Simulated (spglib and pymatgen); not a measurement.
Space group P4/nmm, origin choice 1 (No. 129); a = b = 4.028 Å, c = 7.899 Å, α = β = γ = 90.00°

```
atom  site  symmetry       x       y       z
----  ----  --------  ------  ------  ------
Nd      2c       4mm  0.5000  0.0000  0.1505
Br      2c       4mm  0.0000  0.5000  0.3498
O       2a      -4m2  0.0000  0.0000  0.0000
```

In the conventional cell, repeated periodically, the Nd atom at (0.5000, 0.0000, 0.1505) of the first cell is removed; no atom relaxes.

Problem. Give the symmetry of the changed crystal and its independent sites.

Solution. Tetragonal, point group 4mm (order 8, from 16), Pearson symbol tP5. Geometry alone; nothing is said of energy. Sites in one of the equivalent settings:

Space group P4mm (No. 99); a = b = 4.0284 Å, c = 7.8993 Å, α = β = γ = 90.00°

| atom | site | symmetry | x | y | z |
|---|---|---|---|---|---|
| Nd | 1a | 4mm | 0.0000 | 0.0000 | 0.8495 |
| Br | 1b | 4mm | 0.5000 | 0.5000 | 0.6502 |
| Br | 1a | 4mm | 0.0000 | 0.0000 | 0.3498 |
| O | 2c | 2mm. | 0.0000 | 0.5000 | 0.0000 |

Structure: Materials Project mp-23068, relaxed with DFT. (spglib and pymatgen; tolerance 0.01 Å.)
